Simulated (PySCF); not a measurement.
Gas-phase reaction: 2 AlF2OH ⇌ AlF3 + HOF + AlOH

Energies from PySCF, thermal terms from the rigid-rotor harmonic-oscillator model, ideal gas at 1 bar. † marks an energy on the PBE0/def2-TZVP geometry and frequencies; other levels use their own. MP2 freezes the core. All species are closed-shell singlets. B3LYP is the form with VWN-RPA correlation. AlF2OH: computed as isolated molecules; such fragments, hydroxides, amides, oligomers or adducts are transient or little studied in the gas. MP2 isn't extrapolated to the basis-set limit.

```
level               ΔH°(298 K), kJ
------------------  --------------
B3LYP/def2-TZVP†                 …
BLYP/def2-TZVP†                  …
MP2/def2-TZVPP†                  …
PBE/def2-SVP                   721
PBE0/def2-QZVP†                778
LDA/def2-TZVP†                   …
ωB97M-V/def2-TZVP†             776
ωB97X-V/def2-TZVP†             786
```

Q: What belongs in the gaps?

A: 
- B3LYP/def2-TZVP†, ΔH°(298 K), kJ: 767
- BLYP/def2-TZVP†, ΔH°(298 K), kJ: 734
- MP2/def2-TZVPP†, ΔH°(298 K), kJ: 837
- LDA/def2-TZVP†, ΔH°(298 K), kJ: 774
